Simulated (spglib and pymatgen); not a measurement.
Space group Cmmm (No. 65); a = 7.6799 Å, b = 8.5747 Å, c = 3.4711 Å, α = β = γ = 90.00°

| atom | site | symmetry | x | y | z |
|---|---|---|---|---|---|
| Yb | 4i | m2m | 0.0000 | 0.2728 | 0.0000 |
| Ni | 4g | 2mm | 0.2269 | 0.0000 | 0.0000 |
| Ni | 2d | mmm | 0.5000 | 0.5000 | 0.5000 |
| B | 4h | 2mm | 0.1130 | 0.5000 | 0.5000 |
| B | 8q | ..m | 0.2396 | 0.1502 | 0.5000 |

Q: How many optical modes are there at Γ, of which symmetry, and which show in IR and Raman spectra?

A: Point group mmm, 11 atoms in the primitive cell, 33 modes. Γ = 5Ag + 5B1g + 3B2g + 2B3g + Au + 5B1u + 6B2u + 6B3u. Acoustic: B1u + B2u + B3u. IR active: 4B1u + 5B2u + 5B3u. Raman active: 5Ag + 5B1g + 3B2g + 2B3g. Silent: Au. (Labels as in phonopy's character tables, standard setting.)

Q: Can this crystal be polar, piezoelectric or chiral, and how many independent tensor components has it?

A: Point group: mmm
Centre of inversion: yes
Chiral (Sohncke) group: no
Spontaneous polarisation: forbidden
Dielectric tensor: 3 independent; non-zero ε11, ε22, ε33
Piezoelectric tensor: all zero
Elastic tensor: 9 independent; non-zero C11, C12, C13, C22, C23, C33, C44, C55, C66

(Cartesian frame: a along x, b in the xy plane; Voigt indices.)

Coordinates from mp-14344 of the Materials Project (computed, not measured). (spglib and pymatgen; tolerance 0.01 Å.)
